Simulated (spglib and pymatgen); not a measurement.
Total pair distribution g(r) of the ideal crystal, all pairs weighted alike, broadened by a Gaussian of σ = 0.08 Å:

```
r (Å) | g(r)
      2.4 |  0.00
      2.5 |  0.01
      2.6 | ## 0.24
      2.7 | ############## 1.74
      2.8 | ############################# 3.63
      2.9 | ################## 2.26
      3.0 | ### 0.42
      3.1 | ### 0.36
      3.2 | ############### 1.87
      3.3 | ############################## 3.77
      3.4 | ########################## 3.22
      3.5 | ######### 1.18
      3.6 | ## 0.23
      3.7 | ##### 0.58
      3.8 | ######### 1.11
      3.9 | ####### 0.84
      4.0 | ### 0.41
      4.1 | ## 0.29
      4.2 | ### 0.39
      4.3 | ## 0.20
      4.4 | ##### 0.61
      4.5 | ############### 1.83
      4.6 | ################### 2.43
      4.7 | ########## 1.20
      4.8 | # 0.19
      4.9 | ## 0.31
      5.0 | #### 0.55
      5.1 | ## 0.22
      5.2 | # 0.17
      5.3 | ###### 0.71
      5.4 | ############ 1.56
      5.5 | ############# 1.60
      5.6 | ############### 1.94
      5.7 | ############## 1.75
      5.8 | ##### 0.69
      5.9 | ## 0.20
      6.0 | #### 0.54
```

### Question
Which structure gives this pair distribution?
A) TbAgSn, P6₃mc (No. 186), a = b = 4.7079 Å, c = 7.4443 Å, α = β = 90.00°, γ = 120.00°
B) SmSnAu, P6₃mc (No. 186), a = b = 4.7182 Å, c = 7.5852 Å, α = β = 90.00°, γ = 120.00°
C) Sm3(AgSn)4, Immm (No. 71), a = 4.6207 Å, b = 7.3709 Å, c = 15.4114 Å, α = β = γ = 90.00°
D) CeAgSn, P6₃mc (No. 186), a = b = 4.7988 Å, c = 7.7704 Å, α = β = 90.00°, γ = 120.00°

### Answer
C, Sm3(AgSn)4, Immm (No. 71), a = 4.6207 Å, b = 7.3709 Å, c = 15.4114 Å, α = β = γ = 90.00°

Other candidates: SmSnAu, DFT-relaxed, Materials Project mp-4304; CeAgSn, DFT-relaxed, Materials Project mp-31420; TbAgSn, DFT-relaxed, Materials Project mp-31422.

Coordinates from mp-1205500 of the Materials Project (computed, not measured). (spglib and pymatgen; tolerance 0.01 Å.)
